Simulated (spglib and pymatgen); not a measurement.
# PrB6 structure problem

```yaml
crystal:
  lattice:
    - [4.14086, 0.00000, 0.00000]
    - [0.00000, 4.14086, 0.00000]
    - [0.00000, 0.00000, 4.14086]
  atoms:
    - { symbol: Pr, position: [0.00000, 0.00000, 0.00000] }
    - { symbol: B, position: [0.79989, 0.50000, 0.50000] }
    - { symbol: B, position: [0.20011, 0.50000, 0.50000] }
    - { symbol: B, position: [0.50000, 0.79989, 0.50000] }
    - { symbol: B, position: [0.50000, 0.20011, 0.50000] }
    - { symbol: B, position: [0.50000, 0.50000, 0.79989] }
    - { symbol: B, position: [0.50000, 0.50000, 0.20011] }
```

### Question
Compute the reciprocal basis b1, b2, b3 (a_i·b_j = 2π δ_ij).

### Answer
rows in 1/Å:
```
1.5174  0.0000  0.0000
0.0000  1.5174  0.0000
0.0000  0.0000  1.5174
```

Zone volume 3.494 Å⁻³.

### Question
Reduce the Γ-centred 6×6×6 Monkhorst–Pack mesh by symmetry and time reversal: how many points are left?

### Answer
20 of 216.

Structure: Materials Project mp-12762, relaxed with DFT. Worked out with spglib and pymatgen to 0.01 Å.
